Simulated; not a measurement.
Output of an unnamed-code run (abridged):

```
WARN dft: RAYON_NUM_THREADS=1 ignored (pool sized by the plan → 1); use --threads N
Pseudopotentials: kind: paw
Pseudopotential: In, paw, valence charge 13
Pseudopotential: Sb, paw, valence charge 15
Crystal: 2 atoms, lattice volume = 57.829 Å³
Basis set: ecut = 420 eV, 1151 PW (Γ)
Bands: 18, of which v1, the nominal top of the filled ones, is band 14 counted from 1 (13 counted from 0)
Symmetry: 4 space group operations
Space group: Imm2 (ITA 44), of the structure as read, at distance tolerance 3.9e-5 Å
k-points: 280 of 1728 (time reversal used)
PAW frozen core: In, regenerated for the run's functional, and the local potential with it
PAW frozen core: Sb, regenerated for the run's functional, and the local potential with it
Initial density: superposition of atomic densities (neutral atoms: chi_scale 0, normalization atom), corrected by the library's trained network
Initial wavefunctions: pseudopotential atomic-orbital guess
Eigensolver: davidson
Functional: x = slater, c = lda
SCF iter   1: F=—  HF=-11792.919404 eV  |F-HF|=—  |Δ(HF+E_count)|=         —  Δρ=6.81e-3  dr2=1.30e-2  ethr=1.77e-3  ⟨swp⟩=5.6  Hψ=25132  notcnv=0
all-band conjugate gradients solve this SCF's bands
preconditioner: auto → Kerker (q_TF=auto, 2.418 Å⁻¹)
SCF iter   2: F=—  HF=-11792.912868 eV  |F-HF|=—  |Δ(HF+E_count)|=   6.54e-3  Δρ=3.51e-3  dr2=3.52e-3  ethr=4.64e-5  ⟨swp⟩=2.4  Hψ=8816  notcnv=0
SCF iter   3: F=—  HF=-11792.911635 eV  |F-HF|=—  |Δ(HF+E_count)|=   1.23e-3  Δρ=4.45e-4  dr2=1.53e-4  ethr=1.26e-5  ⟨swp⟩=2.0  Hψ=7813  notcnv=0
SCF iter   4: F=—  HF=-11792.911591 eV  |F-HF|=—  |Δ(HF+E_count)|=   4.44e-5  Δρ=2.49e-4  dr2=3.20e-5  ethr=5.45e-7  ⟨swp⟩=2.0  Hψ=8937  notcnv=0
SCF iter   5: F=—  HF=-11792.911579 eV  |F-HF|=—  |Δ(HF+E_count)|=   1.18e-5  Δρ=5.43e-5  dr2=2.39e-6  ethr=1.14e-7  ⟨swp⟩=2.0  Hψ=7285  notcnv=0
SCF iter   6: F=—  HF=-11792.911579 eV  |F-HF|=—  |Δ(HF+E_count)|=   6.10e-7  Δρ=2.40e-5  dr2=2.74e-7  ethr=8.55e-9  ⟨swp⟩=2.1  Hψ=8726  notcnv=0
SCF iter   7: F=-11792.911579 eV  HF=-11792.911579 eV  |F-HF|=1.18e-8  |Δ(HF+E_count)|=   9.77e-8  Δρ=6.19e-6  dr2=1.43e-8  ethr=3.57e-10  ⟨swp⟩=5.7  Hψ=20564  notcnv=0
SCF 1 converged in 7 iterations: F = -11792.911579 eV  dr2 = 1.43e-8
SCF converged after 7 iterations
Free energy (F): -11792.911579 eV
Harris-Foulkes:  -11792.911579 eV  (|F-HF|=1.18e-8)
Internal energy: -11792.906902 eV  (E = F + TS)
E sigma→0 (E₀):  -11792.909241 eV
Entropy (-TS):   -0.004676 eV (-2.338 meV/atom)
Fermi energy:    9.114532 eV
--- Per-component energies (eV) ---
  E_band       = -210.184681
  E_kinetic    = 449.308738
  E_local      = -2701.154993  (includes V_loc(G=0)·N_el)
  E_nonlocal   = 735.495138
  E_hartree    = 1149.557418
  E_xc         = -351.155370
  E_vxc        = -197.968337  (∫ρ·V_xc dr)
  E_paw        = -8439.757200  (= ΣΔE_a)
  E_vpaw       = -794.985203  (= ΣTr[D̂ρ^β])
  E_aug_tail   = 0.000023  (compensation charges beyond the density's cutoff)
  E_ewald      = -2636.044015
  E_core_change = 0.843360  (= ΣΔE_core)
  E_smearing   = -0.004676  (= −TS)
  E_closure    = -0.000000  (closes the sum)
  Σ components = -11792.911579   (vs F -11792.911579, Δ=0.00e0)
--- Forces (eV/Å), atoms counted from 1 ---
  atom   1  In     0.00000000    -0.00000000    -0.01822754
  atom   2  Sb    -0.00000000     0.00000000     0.01822766
  max |Σ_I F_I| component: 1.14e-7 eV/Å
--- Stress (GPa, compression-positive) ---
       -5.895861       0.000000       0.000000
        0.000000      -5.577344       0.000000
        0.000000       0.000000      -3.132141
  P = ⅓ Tr σ = -4.8684 GPa (-48.684 kbar)
  The stress holds the Pulay correction. Without it, at fixed plane waves, as pw.x and ABINIT print it: P = -4.8966 GPa
--- Band table (eV; the first three rows and the last of 280) ---
  k-point 0: bands = ["-19.6423", "-19.5508", "-19.5363", "-19.5323", "-19.5320", "-5.4645", "-5.1981", "-5.1980", "-5.1122", "-5.0914", "-1.9908", "5.4151", "7.0298", "7.2752", "12.5098", "13.9917", "14.5950", "15.5289"]
  k-point 1: bands = ["-19.6422", "-19.5507", "-19.5363", "-19.5322", "-19.5318", "-5.4641", "-5.2001", "-5.1968", "-5.1121", "-5.0912", "-1.9464", "4.9891", "7.1978", "7.5303", "12.7214", "13.9641", "14.2363", "15.1671"]
  k-point 2: bands = ["-19.6422", "-19.5506", "-19.5363", "-19.5321", "-19.5313", "-5.4630", "-5.2057", "-5.1931", "-5.1119", "-5.0906", "-1.8168", "4.1911", "7.4099", "8.1279", "13.0902", "13.6302", "13.9260", "14.4500"]
  k-point 279: bands = ["-19.6420", "-19.5500", "-19.5381", "-19.5314", "-19.5271", "-5.4603", "-5.3081", "-5.1502", "-5.1061", "-5.0845", "-0.2718", "3.6483", "4.7204", "4.8555", "12.8294", "16.7839", "17.0267", "17.5769"]
```

The structure:

```
CELL_PARAMETERS angstrom
     -2.94117     3.09483     1.58830
      2.94117    -3.09483     1.58830
      2.94117     3.09483    -1.58830
ATOMIC_POSITIONS crystal
  In 0.59766 0.09766 0.50000
  Sb 0.15151 0.15151 0.00000
```

Question: Reconstruct the input of this run.

Answer: Other spellings and defaults could give the same log, and not every line can be read from it. The input that was run (DFT, LDA (PW92), plane waves, default PAW files made with PBE):

Input for the unnamed code:
```yaml
# InSb
crystal:
  lattice:
    - [-2.94117300, 3.09483200, 1.58829700]
    - [2.94117300, -3.09483200, 1.58829700]
    - [2.94117300, 3.09483200, -1.58829700]
  atoms:
    - { symbol: In, position_ang: [0.00000000, 3.09483200, 0.31022617] }
    - { symbol: Sb, position_ang: [-0.00000000, 0.00000000, 0.48128576] }
basis:
  ecutwfc: 420.0
kpoints:
  mp_grid: { grid: [12, 12, 12] }
hamiltonian:
  xc: lda
  pseudopotentials: { kind: paw }
scf:
  occupations: { method: gaussian, width: 0.1 }
output:
  forces: true
  eigenvalues: true
  stress: true
```

The starting cell comes from a database of computed structures (which also holds hypothetical and non-ambient phases and stackings), without a prior relaxation at this level. Its lattice was rescaled by up to half a per cent. Spin-orbit coupling is off. With a pressure of about -5 GPa the cell is away from its equilibrium volume at this level. The unnamed code's pressure includes its estimate of the finite-basis (Pulay) stress. The run gives no clean gap (levels at the Fermi energy touch, overlap or are partly filled at this smearing), which alone does not show that the compound is a metal.

The unnamed code is a program for electronic structure.
